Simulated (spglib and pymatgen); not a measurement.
Film: La(AsRu)2, I4/mmm (No. 139), a = b = 4.1807 Å, c = 10.9278 Å, α = β = γ = 90.00°.

Substrate: AlN, P6₃mc (No. 186), a = b = 3.1286 Å, c = 5.0170 Å, α = β = 90.00°, γ = 120.00°; face (110).

### Question
Find a small coincidence cell for low-index faces of La(AsRu)2 on AlN (110), and its misfit.

### Answer
Several could match; the one computed here: lattice matching after Zur and McGill, cells up to 250 Å², about 3 % in length and 1 % in angle, strain as put on the film; geometry alone, chemistry at the interface ignored.

| film face | film meshes | substrate meshes | area (Å²) | side 1 (Å) | side 2 (Å) | angle (°) | strain 1 (%) | strain 2 (%) |
|---|---|---|---|---|---|---|---|---|
| (001) | none | – | – | – | – | – | – | – |
| (100) | none | – | – | – | – | – | – | – |
| (110) | 5 | 6 | 163.1 | 10.84 | 16.00 | 70.2 | -0.8 | +1.5 |
| (101) | none | – | – | – | – | – | – | – |

AlN: Coordinates from mp-661 of the Materials Project (computed, not measured).

The structure is the DFT-relaxed one (GGA, GGA+U or r2SCAN) of Materials Project entry mp-569188. (spglib and pymatgen; tolerance 0.01 Å.)
